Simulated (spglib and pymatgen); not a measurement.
**Rb$_{2}$MnO$_{4}$ in Pnma**

Space group Pnma (No. 62); a = 7.9861 Å, b = 6.0273 Å, c = 10.6535 Å, α = β = γ = 90.00°

```tsv
atom	site	symmetry	x	y	z
Rb	4c	.m.	0.1645	0.2500	0.9107
Rb	4c	.m.	0.4848	0.2500	0.1955
Mn	4c	.m.	0.2328	0.2500	0.5796
O	4c	.m.	0.2955	0.2500	0.4320
O	4c	.m.	0.0274	0.2500	0.5835
O	8d	1	0.1920	0.5287	0.1505
```

Problem. List all atoms of the conventional cell.

Solution. 28 atoms, in fractional coordinates:

```
atom       x       y       z
----  ------  ------  ------
Rb    0.1645  0.2500  0.9107
Rb    0.3355  0.7500  0.4107
Rb    0.6645  0.2500  0.5893
Rb    0.8355  0.7500  0.0893
Rb    0.0152  0.7500  0.6955
Rb    0.4848  0.2500  0.1955
Rb    0.5152  0.7500  0.8045
Rb    0.9848  0.2500  0.3045
Mn    0.2328  0.2500  0.5796
Mn    0.2672  0.7500  0.0796
Mn    0.7328  0.2500  0.9204
Mn    0.7672  0.7500  0.4204
O     0.2045  0.7500  0.9320
O     0.2955  0.2500  0.4320
O     0.7045  0.7500  0.5680
O     0.7955  0.2500  0.0680
O     0.0274  0.2500  0.5835
O     0.4726  0.7500  0.0835
O     0.5274  0.2500  0.9165
O     0.9726  0.7500  0.4165
O     0.1920  0.5287  0.1505
O     0.1920  0.9713  0.1505
O     0.3080  0.0287  0.6505
O     0.3080  0.4713  0.6505
O     0.6920  0.5287  0.3495
O     0.6920  0.9713  0.3495
O     0.8080  0.0287  0.8495
O     0.8080  0.4713  0.8495
```

The structure is the DFT-relaxed one (GGA, GGA+U or r2SCAN) of Materials Project entry mp-505209. Worked out with spglib and pymatgen to 0.01 Å.
